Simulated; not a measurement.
## A single-molecule junction: (SiH2)5 chain with thiolate ends, between Au (111) faces with adatoms

Wanted: the relaxed junction, T(E), conductance and thermopower.

Main program and level: unnamed code; DFT PBE, plane waves, PAW; relaxation of a junction, electrodes held but for their tips, in the first sound run; inputs show where later runs differ.

## Step 1: The starting structure

The cell holds 64 atoms: 47 Au, 2 S, 5 Si and 10 H. Cell: a = 8.825 Å, b = 8.825 Å, c = 26.678 Å, α = 90.0°, β = 90.0°, γ = 60.0°. Electrodes: Au (111) 3x3 face with an adatom; the apex atoms were set 12.603 Å apart; the free molecule is S[SiH2][SiH2][SiH2][SiH2][SiH2]S. Regions: lower lead, 28 atoms (28 Au); bridge, 17 atoms (2 S, 5 Si and 10 H); upper lead, 19 atoms (19 Au). The structure is stacked along c, and the current runs across the ab planes.

## Step 2: Relaxing the junction

The bridge and the electrodes' tips relax, while 45 atoms stay at the lead's spacing, so that the ends still repeat as a lead.

File input.yaml:

```yaml
crystal:
  lattice:
    - [8.8246926292, 0.0, 0.0]
    - [4.4123463146, 7.6424079975, 0.0]
    - [0.0, 0.0, 26.6777020602]
  atoms:
    - { symbol: Au, position: [0.833333333, 0.833333333, 0.0] }
    - { symbol: Au, position: [0.833333333, 0.166666667, 0.0] }
    - { symbol: Au, position: [0.833333333, 0.5, 0.0] }
    - { symbol: Au, position: [0.166666667, 0.833333333, 0.0] }
    - { symbol: Au, position: [0.166666667, 0.166666667, 0.0] }
    - { symbol: Au, position: [0.166666667, 0.5, 0.0] }
    - { symbol: Au, position: [0.5, 0.833333333, 0.0] }
    - { symbol: Au, position: [0.5, 0.166666667, 0.0] }
    - { symbol: Au, position: [0.5, 0.5, 0.0] }
    - { symbol: Au, position: [0.944444444, 0.944444444, 0.090029385] }
    - { symbol: Au, position: [0.944444444, 0.277777778, 0.090029385] }
    - { symbol: Au, position: [0.944444444, 0.611111111, 0.090029385] }
    - { symbol: Au, position: [0.277777778, 0.944444444, 0.090029385] }
    - { symbol: Au, position: [0.277777778, 0.277777778, 0.090029385] }
    - { symbol: Au, position: [0.277777778, 0.611111111, 0.090029385] }
    - { symbol: Au, position: [0.611111111, 0.944444444, 0.090029385] }
    - { symbol: Au, position: [0.611111111, 0.277777778, 0.090029385] }
    - { symbol: Au, position: [0.611111111, 0.611111111, 0.090029385] }
    - { symbol: Au, position: [0.055555556, 0.055555556, 0.180058771] }
    - { symbol: Au, position: [0.055555556, 0.388888889, 0.180058771] }
    - { symbol: Au, position: [0.055555556, 0.722222222, 0.180058771] }
    - { symbol: Au, position: [0.388888889, 0.055555556, 0.180058771] }
    - { symbol: Au, position: [0.388888889, 0.388888889, 0.180058771] }
    - { symbol: Au, position: [0.388888889, 0.722222222, 0.180058771] }
    - { symbol: Au, position: [0.722222222, 0.055555556, 0.180058771] }
    - { symbol: Au, position: [0.722222222, 0.388888889, 0.180058771] }
    - { symbol: Au, position: [0.722222222, 0.722222222, 0.180058771] }
    - { symbol: Au, position: [0.5, 0.5, 0.263786099] }
    - { symbol: S, position: [0.368877405, 0.362525633, 0.304748464] }
    - { symbol: Si, position: [0.386421933, 0.443980327, 0.379238518] }
    - { symbol: Si, position: [0.672957631, 0.334802022, 0.402581673] }
    - { symbol: Si, position: [0.669757259, 0.446407988, 0.480368169] }
    - { symbol: Si, position: [0.5408587, 0.344296836, 0.53514648] }
    - { symbol: Si, position: [0.561029964, 0.445801294, 0.612421954] }
    - { symbol: S, position: [0.442114069, 0.367708665, 0.669280645] }
    - { symbol: H, position: [0.297453081, 0.382422709, 0.414090916] }
    - { symbol: H, position: [0.292781519, 0.638253448, 0.379893609] }
    - { symbol: H, position: [0.770085512, 0.139911614, 0.404271742] }
    - { symbol: H, position: [0.763862244, 0.390733921, 0.36621568] }
    - { symbol: H, position: [0.569986743, 0.641092944, 0.479061918] }
    - { symbol: H, position: [0.851256956, 0.390220849, 0.497113866] }
    - { symbol: H, position: [0.63351878, 0.149550813, 0.533206165] }
    - { symbol: H, position: [0.35572255, 0.412685929, 0.519581647] }
    - { symbol: H, position: [0.471146051, 0.63997077, 0.612728459] }
    - { symbol: H, position: [0.746688781, 0.377022993, 0.626811083] }
    - { symbol: Au, position: [0.5, 0.5, 0.736213901] }
    - { symbol: Au, position: [0.277777778, 0.277777778, 0.819941229] }
    - { symbol: Au, position: [0.277777778, 0.611111111, 0.819941229] }
    - { symbol: Au, position: [0.277777778, 0.944444444, 0.819941229] }
    - { symbol: Au, position: [0.611111111, 0.277777778, 0.819941229] }
    - { symbol: Au, position: [0.611111111, 0.611111111, 0.819941229] }
    - { symbol: Au, position: [0.611111111, 0.944444444, 0.819941229] }
    - { symbol: Au, position: [0.944444444, 0.277777778, 0.819941229] }
    - { symbol: Au, position: [0.944444444, 0.611111111, 0.819941229] }
    - { symbol: Au, position: [0.944444444, 0.944444444, 0.819941229] }
    - { symbol: Au, position: [0.388888889, 0.388888889, 0.909970615] }
    - { symbol: Au, position: [0.388888889, 0.722222222, 0.909970615] }
    - { symbol: Au, position: [0.388888889, 0.055555556, 0.909970615] }
    - { symbol: Au, position: [0.722222222, 0.388888889, 0.909970615] }
    - { symbol: Au, position: [0.722222222, 0.722222222, 0.909970615] }
    - { symbol: Au, position: [0.722222222, 0.055555556, 0.909970615] }
    - { symbol: Au, position: [0.055555556, 0.388888889, 0.909970615] }
    - { symbol: Au, position: [0.055555556, 0.722222222, 0.909970615] }
    - { symbol: Au, position: [0.055555556, 0.055555556, 0.909970615] }
kpoints:
  mp_grid: { grid: [2, 2, 1] }
scf:
  occupations: { method: fermi_dirac, width: 0.1 }
hamiltonian:
  xc: pbe
relax:
  constraints:
    - { sites: [0, 1, 2, 3, 4, 5, 6, 7, 8, 9, 10, 11, 12, 13, 14, 15, 16, 17, 18, 19, 20, 21, 22, 23, 24, 25, 26, 46, 47, 48, 49, 50, 51, 52, 53, 54, 55, 56, 57, 58, 59, 60, 61, 62, 63] }
  f_tol: 0.05
  max_steps: 35
```

Launch:

```
$ dft run input.yaml --threads 8 --pin off --max-ram 16384MiB --backend cpu --events-out ev --progress --plain --runs-dir out
```

Numbers of over 12 decimals in the logs are rounded to 6 here.

Output:

```text
Engine: dft, aarch64-unknown-linux-gnu
Pseudopotentials: kind: paw
Pseudopotential: Au, paw, valence charge 19, recommended cutoff 420 eV (normal), Au.paw
Pseudopotential: S, paw, valence charge 6, recommended cutoff 420 eV (normal), S.paw
Pseudopotential: Si, paw, valence charge 4, recommended cutoff 420 eV (normal), Si.paw
Pseudopotential: H, paw, valence charge 1, recommended cutoff 420 eV (normal), H.paw
Functional definition: PBE
  parameter kappa = 0.804
  parameter beta = 0.066725
  exchange = pbe_x(kappa = kappa, mu = beta*pi^2/3)
  correlation = pbe_c(beta = beta)
Crystal: 64 atoms, lattice volume = 1799.195 Å³
Basis set: ecut = 420 eV, 35231 PW (Γ), exchange–correlation on 120×120×360 points (8 copies of the dense FFT grid, shifted against one another)
Bands: 561, of which v1, the nominal top of the filled ones, is band 468 counted from 1 (467 counted from 0)
Symmetry: 1 space group operations
Space group: P1 (ITA 1), of the structure as read, at distance tolerance 1.2e-4 Å
k-points: 4
Non-local potential: Au, projectors of the file, l = 0: 3, l = 1: 2, l = 2: 2, l = 3: 1
Non-local potential: S, projectors of the file, l = 0: 2, l = 1: 2, l = 2: 2
Non-local potential: Si, projectors of the file, l = 0: 2, l = 1: 2, l = 2: 2
Non-local potential: H, projectors of the file, l = 0: 2, l = 1: 1
PAW form: soft (Blöchl's): semilocal exchange-correlation on the pseudo side does not see the compensation charge
PAW one-centre angular grid: Au, 590 points (default); XC on 64 Gauss nodes
PAW one-centre angular grid: S, 110 points (default); XC on 64 Gauss nodes
PAW one-centre angular grid: Si, 110 points (default); XC on 64 Gauss nodes
PAW one-centre angular grid: H, 110 points (default); XC on 64 Gauss nodes
Initial density: superposition of atomic densities (neutral atoms: chi_scale 0, normalization atom), corrected by the library's trained network
Initial wavefunctions: pseudopotential atomic-orbital guess
Functional: x = pbe(κ = 0.804, μ = 0.219515), c = pbe(β = 0.066725)
SCF iter   1: F=—  HF=-623152.667613 eV  |F-HF|=—  |Δ(HF+E_count)|=         —  Δρ=3.80e-3  dr2=4.85e0  ethr=1.77e-3  ⟨swp⟩=6.5  Hψ=8699  notcnv=0  defer=28
preconditioner: auto → LDOS  [metal: Δε(μ)=0.062 eV  Ē_g=8.355 eV  σ=0.100 eV  W_gap=0.15  n_scr=434 (ndim 8)  ℏωp=20.7 eV  f_vac=0.392  D(μ)=33.35/eV (n_scr^D=188)  β→1.0]
SCF iter   2: F=—  HF=-623152.440215 eV  |F-HF|=—  |Δ(HF+E_count)|=   2.27e-1  Δρ=2.41e-3  dr2=2.40e-1  ethr=5.19e-4  ⟨swp⟩=2.0  Hψ=2612  notcnv=0  defer=231
SCF iter   3: F=—  HF=-623152.416545 eV  |F-HF|=—  |Δ(HF+E_count)|=   2.37e-2  Δρ=8.00e-4  dr2=8.68e-2  ethr=2.57e-5  ⟨swp⟩=2.0  Hψ=3702  notcnv=0  defer=210
SCF iter   4: F=—  HF=-623152.408639 eV  |F-HF|=—  |Δ(HF+E_count)|=   7.91e-3  Δρ=2.68e-4  dr2=1.23e-2  ethr=9.29e-6  ⟨swp⟩=2.0  Hψ=3106  notcnv=0  defer=210
SCF iter   5: F=—  HF=-623152.409352 eV  |F-HF|=—  |Δ(HF+E_count)|=   7.13e-4  Δρ=1.11e-4  dr2=1.10e-3  ethr=1.32e-6  ⟨swp⟩=2.0  Hψ=2897  notcnv=0  defer=212
SCF iter   6: F=—  HF=-623152.409217 eV  |F-HF|=—  |Δ(HF+E_count)|=   1.36e-4  Δρ=3.87e-5  dr2=1.45e-4  ethr=1.17e-7  ⟨swp⟩=2.0  Hψ=3226  notcnv=0  defer=213
SCF iter   7: F=-623152.409165 eV  HF=-623152.409198 eV  |F-HF|=3.26e-5  |Δ(HF+E_count)|=   1.90e-5  Δρ=1.67e-5  dr2=3.50e-5  ethr=6.68e-9  ⟨swp⟩=3.0  Hψ=7585  notcnv=0
SCF 1 converged in 7 iterations: F = -623152.409165 eV  dr2 = 3.50e-5
  greatest PAW one-centre occupation: 1.000 electrons in one spin orbital (limit 2), on the Au atom at site 50 (counted from 0), in its partial waves of l = 0
relax step   1: F+E_penalty+E_count = -623152.40916494 eV  Δ(F+E_penalty+E_count) = +0.000e0 eV  max|allowed force component| = 9.123e-1 eV/Å  Δτ_max = 0.0000 Å  (7 SCF iters, dr2 threshold 6.25e-5 eV, accepted)
Initial density: handed on by an earlier stage of this run
Initial wavefunctions: those handed on with the density
iter 1 solved again at ethr=1.53e-4 eV; its pass at ethr=3.10e-3 eV (dr2=1.43e0 eV) is discarded
SCF iter   1: F=—  HF=-623152.721804 eV  |F-HF|=—  |Δ(HF+E_count)|=         —  Δρ=8.08e-3  dr2=1.42e0  ethr=1.53e-4  ⟨swp⟩=2.0  Hψ=8139  notcnv=0  defer=262
preconditioner: auto → LDOS  [metal: Δε(μ)=0.125 eV  Ē_g=8.518 eV  σ=0.100 eV  W_gap=0.29  n_scr=434 (ndim 8)  ℏωp=20.7 eV  f_vac=0.393  D(μ)=30.89/eV (n_scr^D=176)  β→1.0]
SCF iter   2: F=—  HF=-623152.635503 eV  |F-HF|=—  |Δ(HF+E_count)|=   8.63e-2  Δρ=2.84e-3  dr2=3.34e-1  ethr=1.52e-4  ⟨swp⟩=3.0  Hψ=3951  notcnv=0  defer=262
SCF iter   3: F=—  HF=-623152.544421 eV  |F-HF|=—  |Δ(HF+E_count)|=   9.11e-2  Δρ=1.10e-3  dr2=5.68e-2  ethr=3.57e-5  ⟨swp⟩=3.0  Hψ=4090  notcnv=0  defer=262
SCF iter   4: F=—  HF=-623152.529618 eV  |F-HF|=—  |Δ(HF+E_count)|=   1.48e-2  Δρ=2.44e-4  dr2=4.30e-3  ethr=6.07e-6  ⟨swp⟩=3.0  Hψ=3185  notcnv=0  defer=262
SCF iter   5: F=—  HF=-623152.530546 eV  |F-HF|=—  |Δ(HF+E_count)|=   9.28e-4  Δρ=6.47e-5  dr2=5.82e-4  ethr=4.60e-7  ⟨swp⟩=2.0  Hψ=3435  notcnv=0  defer=262
SCF iter   6: F=—  HF=-623152.530498 eV  |F-HF|=—  |Δ(HF+E_count)|=   4.85e-5  Δρ=2.88e-5  dr2=6.24e-5  ethr=6.23e-8  ⟨swp⟩=2.0  Hψ=3105  notcnv=0  defer=262
SCF iter   7: F=-623152.530483 eV  HF=-623152.530492 eV  |F-HF|=9.27e-6  |Δ(HF+E_count)|=   5.72e-6  Δρ=1.06e-5  dr2=1.05e-5  ethr=5.56e-9  ⟨swp⟩=4.0  Hψ=6402  notcnv=0
SCF 2 converged in 7 iterations: F = -623152.530483 eV  dr2 = 1.05e-5
relax step   2: F+E_penalty+E_count = -623152.53048273 eV  Δ(F+E_penalty+E_count) = -1.213e-1 eV  max|allowed force component| = 8.777e-1 eV/Å  Δτ_max = 0.1933 Å  (7 SCF iters, dr2 threshold 5.20e-5 eV, accepted)
SCF iter   1: F=—  HF=-623152.706164 eV  |F-HF|=—  |Δ(HF+E_count)|=         —  Δρ=5.25e-3  dr2=4.38e-1  ethr=6.72e-4  ⟨swp⟩=5.2  Hψ=5653  notcnv=0  defer=254
preconditioner: auto → LDOS  [metal: Δε(μ)=0.138 eV  Ē_g=8.511 eV  σ=0.100 eV  W_gap=0.31  n_scr=434 (ndim 8)  ℏωp=20.7 eV  f_vac=0.392  D(μ)=31.12/eV (n_scr^D=176)  β→1.0]
SCF iter   2: F=—  HF=-623152.663933 eV  |F-HF|=—  |Δ(HF+E_count)|=   4.22e-2  Δρ=1.41e-3  dr2=8.66e-2  ethr=4.68e-5  ⟨swp⟩=2.0  Hψ=3686  notcnv=0  defer=254
SCF iter   3: F=—  HF=-623152.640127 eV  |F-HF|=—  |Δ(HF+E_count)|=   2.38e-2  Δρ=5.30e-4  dr2=1.37e-2  ethr=9.26e-6  ⟨swp⟩=3.0  Hψ=3676  notcnv=0  defer=254
SCF iter   4: F=—  HF=-623152.637895 eV  |F-HF|=—  |Δ(HF+E_count)|=   2.23e-3  Δρ=1.10e-4  dr2=6.70e-4  ethr=1.46e-6  ⟨swp⟩=3.0  Hψ=3107  notcnv=0  defer=254
SCF iter   5: F=—  HF=-623152.637806 eV  |F-HF|=—  |Δ(HF+E_count)|=   8.93e-5  Δρ=2.89e-5  dr2=1.05e-4  ethr=7.17e-8  ⟨swp⟩=2.5  Hψ=3291  notcnv=0  defer=253
[...]
E_band       = -21438.854179
  E_kinetic    = 28928.597017
  E_local      = -1287427.676586  (includes V_loc(G=0)·N_el)
  E_nonlocal   = 3698.727126
  E_hartree    = 631901.460346
  E_xc         = -11239.460660
  E_vxc        = -13407.852827  (∫ρ·V_xc dr)
  E_paw        = -459990.978221  (= ΣΔE_a)
  E_vpaw       = -17033.632186  (= ΣTr[D̂ρ^β])
  E_aug_tail   = 0.053305  (compensation charges beyond the density's cutoff)
  E_ewald      = 470977.287937
  E_smearing   = -1.029096  (= −TS)
  E_closure    = -0.000000  (closes the sum)
  Σ components = -623153.018831   (vs F -623153.018831, Δ=0.00e0)
--- Forces (eV/Å), atoms counted from 1 ---
  atom   1  Au    -0.00100521    -0.00210542    -0.01379229
  atom   2  Au     0.00331205    -0.00495405    -0.00034601
  atom   3  Au     0.00055105     0.00272047    -0.00355682
  atom   4  Au    -0.00641328     0.00527930    -0.00156696
  atom   5  Au     0.00557132     0.00265402     0.00904908
  atom   6  Au    -0.00152766    -0.00331940    -0.00056796
  atom   7  Au     0.00459391     0.00267924    -0.00525578
  atom   8  Au    -0.00733488     0.00027405    -0.00116067
  atom   9  Au    -0.00164964    -0.00083957     0.00187652
  atom  10  Au    -0.00141237    -0.00199551    -0.21849777
  atom  11  Au    -0.06221341     0.02780054    -0.16471753
  atom  12  Au     0.00366828     0.01414960    -0.22492568
  atom  13  Au    -0.00783163    -0.06896292    -0.16342074
  atom  14  Au     0.05179020     0.03178128    -0.17335550
  atom  15  Au     0.00142255     0.00552832    -0.31431937
  atom  16  Au     0.01272688    -0.00560736    -0.22325670
  atom  17  Au     0.00735298     0.00020172    -0.31701246
  atom  18  Au    -0.00351587    -0.00252030    -0.32133499
  atom  19  Au     0.00608987    -0.00514354     0.06547713
  atom  20  Au     0.02033226    -0.00095814     0.08647702
  atom  21  Au    -0.10352665     0.05552326     0.11066560
  atom  22  Au     0.00463599     0.01322801     0.09133441
  atom  23  Au    -0.23921409    -0.14518805     0.12358722
  atom  24  Au     0.01839964     0.25749084     0.16399995
  atom  25  Au    -0.00538146    -0.10730380     0.11768920
  atom  26  Au     0.21480769    -0.10830557     0.19384038
  atom  27  Au     0.07582429     0.04539186     0.14257860
  atom  28  Au     0.00739725     0.00326376    -0.00883285
  atom  29  S     -0.04034861    -0.01943516    -0.01389846
  atom  30  Si     0.04772091     0.01972834     0.02450347
  atom  31  Si     0.01236738     0.03534820     0.01310439
  atom  32  Si     0.02653599    -0.00723411    -0.01399418
  atom  33  Si    -0.01706661    -0.00377535    -0.02056538
  atom  34  Si     0.01896732     0.01140039     0.01455919
  atom  35  S     -0.01050862     0.00205056    -0.03053023
  atom  36  H      0.00159724     0.00153532     0.00024104
  atom  37  H     -0.00495604    -0.01795097     0.01167324
  atom  38  H     -0.00332912    -0.00585798     0.00233251
  atom  39  H     -0.00160255    -0.00591991     0.01040494
  atom  40  H     -0.01305027    -0.04639801    -0.00109506
[...]
atom  53  Au     0.08353336    -0.04697648    -0.13581334
  atom  54  Au     0.00823955    -0.00051640    -0.08970337
  atom  55  Au     0.00363344    -0.01168276    -0.08288162
  atom  56  Au    -0.00088967    -0.00003198     0.30572268
  atom  57  Au     0.00278075    -0.00211975     0.32150941
  atom  58  Au    -0.01039021     0.00562206     0.22271673
  atom  59  Au    -0.00131380     0.00398538     0.31454923
  atom  60  Au    -0.05859928    -0.02865938     0.17276225
  atom  61  Au     0.00161424     0.06291837     0.16632366
  atom  62  Au     0.00286359    -0.01797494     0.22669574
  atom  63  Au     0.05660226    -0.02634099     0.17497334
  atom  64  Au     0.00761031     0.00180669     0.22523602
  max |Σ_I F_I| component: 1.02e-4 eV/Å
--- Relaxed structure (29 steps of the walk, 28 accepted, 0 SCFs on fresh bases) ---
  F+E_penalty+E_count = -623153.01883116 eV   max|allowed force component| = 4.840e-2 eV/Å
  atoms:
    - { symbol: Au, position: [0.833333333, 0.833333, 0.0] }
    - { symbol: Au, position: [0.833333, 0.166667, 0.0] }
    - { symbol: Au, position: [0.833333, 0.500000, 0.0] }
    - { symbol: Au, position: [0.166667, 0.833333, 0.0] }
    - { symbol: Au, position: [0.166667, 0.166667, 0.0] }
    - { symbol: Au, position: [0.166667, 0.500000, 0.0] }
    - { symbol: Au, position: [0.500000, 0.833333, 0.0] }
    - { symbol: Au, position: [0.500000, 0.166667, 0.0] }
    - { symbol: Au, position: [0.500000, 0.500000, 0.0] }
    - { symbol: Au, position: [0.944444444, 0.944444, 0.090029] }
    - { symbol: Au, position: [0.944444, 0.277777778, 0.090029] }
    - { symbol: Au, position: [0.944444, 0.611111111, 0.090029] }
    - { symbol: Au, position: [0.277778, 0.944444, 0.090029] }
    - { symbol: Au, position: [0.277778, 0.277777778, 0.090029] }
    - { symbol: Au, position: [0.277778, 0.611111111, 0.090029] }
    - { symbol: Au, position: [0.611111, 0.944444, 0.090029] }
    - { symbol: Au, position: [0.611111, 0.277777778, 0.090029] }
    - { symbol: Au, position: [0.611111111, 0.611111111, 0.090029] }
    - { symbol: Au, position: [0.055555556, 0.055556, 0.180059] }
    - { symbol: Au, position: [0.055556, 0.388889, 0.180059] }
    - { symbol: Au, position: [0.055556, 0.722222222, 0.180059] }
    - { symbol: Au, position: [0.388889, 0.055556, 0.180059] }
    - { symbol: Au, position: [0.388889, 0.388889, 0.180059] }
    - { symbol: Au, position: [0.388889, 0.722222222, 0.180059] }
    - { symbol: Au, position: [0.722222222, 0.055556, 0.180059] }
    - { symbol: Au, position: [0.722222, 0.388889, 0.180059] }
    - { symbol: Au, position: [0.722222, 0.722222222, 0.180059] }
    - { symbol: Au, position: [0.503788, 0.502513, 0.261676] }
    - { symbol: S, position: [0.448266, 0.488406, 0.344565] }
    - { symbol: Si, position: [0.557447, 0.629125, 0.381383] }
    - { symbol: Si, position: [0.850674, 0.439938, 0.406349] }
    - { symbol: Si, position: [0.884144, 0.497937, 0.490728] }
    - { symbol: Si, position: [0.720008, 0.412845, 0.541044] }
    - { symbol: Si, position: [0.700126, 0.495429, 0.625972] }
    - { symbol: S, position: [0.473588, 0.489979, 0.653419] }
    - { symbol: H, position: [0.446827, 0.708158, 0.427091] }
    - { symbol: H, position: [0.546018, 0.775241, 0.350011] }
    - { symbol: H, position: [0.891209, 0.254264, 0.402120] }
    - { symbol: H, position: [0.972435, 0.463419, 0.372191] }
    - { symbol: H, position: [0.816771, 0.690161, 0.497171] }
    - { symbol: H, position: [1.073007, 0.401501, 0.506191] }
    - { symbol: H, position: [0.797870, 0.218067, 0.538283] }
    - { symbol: H, position: [0.537528, 0.495454, 0.520473] }
    - { symbol: H, position: [0.678163, 0.674522, 0.630650] }
    - { symbol: H, position: [0.864367, 0.369959, 0.653030] }
    - { symbol: Au, position: [0.504244, 0.495099, 0.738218] }
    - { symbol: Au, position: [0.277778, 0.277777778, 0.819941] }
    - { symbol: Au, position: [0.277778, 0.611111111, 0.819941] }
    - { symbol: Au, position: [0.277778, 0.944444, 0.819941] }
    - { symbol: Au, position: [0.611111, 0.277777778, 0.819941] }
    - { symbol: Au, position: [0.611111111, 0.611111111, 0.819941] }
    - { symbol: Au, position: [0.611111, 0.944444, 0.819941] }
    - { symbol: Au, position: [0.944444, 0.277777778, 0.819941] }
    - { symbol: Au, position: [0.944444, 0.611111111, 0.819941] }
    - { symbol: Au, position: [0.944444444, 0.944444, 0.819941] }
    - { symbol: Au, position: [0.388889, 0.388889, 0.909971] }
    - { symbol: Au, position: [0.388889, 0.722222222, 0.909971] }
    - { symbol: Au, position: [0.388889, 0.055556, 0.909971] }
    - { symbol: Au, position: [0.722222, 0.388889, 0.909971] }
    - { symbol: Au, position: [0.722222, 0.722222222, 0.909971] }
    - { symbol: Au, position: [0.722222222, 0.055556, 0.909971] }
    - { symbol: Au, position: [0.055556, 0.388889, 0.909971] }
    - { symbol: Au, position: [0.055556, 0.722222222, 0.909971] }
    - { symbol: Au, position: [0.055555556, 0.055556, 0.909971] }
[key lines of the parts left out:]
SCF converged after 4 iterations
Free energy (F): -623153.018831 eV
Fermi energy:    7.038686 eV
```

Run time: 24 min. Hardware: 8 threads of Arm Neoverse V1, shared host; peak memory 12 GiB; 3.1 h of CPU time.

This run has no spin polarisation although its electron count is odd.

[end of part 1 of 3]

[Logs are printed without paths, hosts, clocks, repeated set-up lines and the standing remarks that a program may print on its own settings, such as how far it seeks lower states.]

[Hosts, paths, dates, database ids (printed as entryN), source tags and the programs' standing remarks are cut or masked in the printed files.]
